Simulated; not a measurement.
A set of related cells and their volume per atom.

Cell A: Ag (fcc, Fm-3m), 1 atom in the cell, k-point mesh 26×26×26 on the run's own vectors.
```yaml
crystal:
  lattice:
    - [0.00000, 2.07382, 2.07382]
    - [2.07382, 0.00000, 2.07382]
    - [2.07382, 2.07382, 0.00000]
  atoms:
    - { symbol: Ag, position: [0.00000, 0.00000, 0.00000] }
```

Cell B: Ag (hcp, P6₃/mmc), 2 atoms in the cell; this is a structure built by hand that this text hasn't matched to a measured one, k-point mesh 24×24×14 on the run's own vectors.
```
CELL_PARAMETERS angstrom
      2.92884     0.00000     0.00000
     -1.46442     2.53645     0.00000
      0.00000     0.00000     4.81370
ATOMIC_POSITIONS crystal
  Ag 0.33333 0.66667 0.75000
  Ag 0.66667 0.33333 0.25000
```

Cell C: Ag (bcc, Im-3m), 1 atom in the cell; this is a structure built by hand that this text hasn't matched to a measured one, k-point mesh 26×26×26 on the run's own vectors.
```yaml
crystal:
  lattice:
    - [-1.65057, 1.65057, 1.65057]
    - [1.65057, -1.65057, 1.65057]
    - [1.65057, 1.65057, -1.65057]
  atoms:
    - { symbol: Ag, position: [0.00000, 0.00000, 0.00000] }
```

Plane-wave PAW calculations with the program, its default PAW set. Each column's cells are at rest at that level. The structures are the rest points that the relaxations reached, not proven lowest. The meshes named are those of the closing points.

Values (Å³):

| system | PBE | r2SCAN (own geometry) |
|---|---|---|
| A | 17.84 | 17.29 |
| B | 17.88 | 17.32 |
| C | 17.99 | 17.43 |

With PBE the value is lowest for A and highest for C. With r2SCAN (own geometry) the value is lowest for A and highest for C.
